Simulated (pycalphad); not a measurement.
# Phase fractions of Al-0.48Zn-7.26Sn (at.%)

Source of the numbers: pycalphad with the COST 507 light-alloy database (1999); pressure 1 atm. These are 1990s assessments: newer ones move some temperatures and phases. Amounts are mole fractions of atoms.

```json
[
 {"T (°C)": "627", "liquid": "1.000", "fcc": "-", "bct (Sn)": "-"},
 {"T (°C)": "577", "liquid": "0.170", "fcc": "0.830", "bct (Sn)": "-"},
 {"T (°C)": "527", "liquid": "0.110", "fcc": "0.890", "bct (Sn)": "-"},
 {"T (°C)": "477", "liquid": "0.094", "fcc": "0.906", "bct (Sn)": "-"},
 {"T (°C)": "427", "liquid": "0.086", "fcc": "0.914", "bct (Sn)": "-"},
 {"T (°C)": "377", "liquid": "0.081", "fcc": "0.919", "bct (Sn)": "-"},
 {"T (°C)": "327", "liquid": "0.078", "fcc": "0.922", "bct (Sn)": "-"},
 {"T (°C)": "277", "liquid": "0.076", "fcc": "0.924", "bct (Sn)": "-"},
 {"T (°C)": "227", "liquid": "0.075", "fcc": "0.925", "bct (Sn)": "-"},
 {"T (°C)": "177", "liquid": "-", "fcc": "0.927", "bct (Sn)": "0.073"},
 {"T (°C)": "127", "liquid": "-", "fcc": "0.927", "bct (Sn)": "0.073"},
 {"T (°C)": "77", "liquid": "-", "fcc": "0.927", "bct (Sn)": "0.073"}
]
```
